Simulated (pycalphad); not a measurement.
Source of the numbers: pycalphad with the COST 507 light-alloy database (1999); pressure 1 atm. The data set is of 1999 and partly superseded. Amounts are mole fractions of atoms. Kinetics are ignored, which matters at the lower temperatures.

Problem. Give the equilibrium state of Mg-93.6Al (at.%) at 360 K.

Solution. fcc, fraction 0.863, with 98.8 Al at.%; ALMG_BETA, fraction 0.137, with 61.1 Al at.%.

Problem. Give the equilibrium state of Mg-93.6Al (at.%) at 880 K.

Solution. fcc, fraction 0.645, with 96.3 Al at.%; liquid, fraction 0.355, with 88.7 Al at.%.

Database names, with the compositions (at.%) that they take in these runs: ALMG_BETA: Al 61 Mg 39.
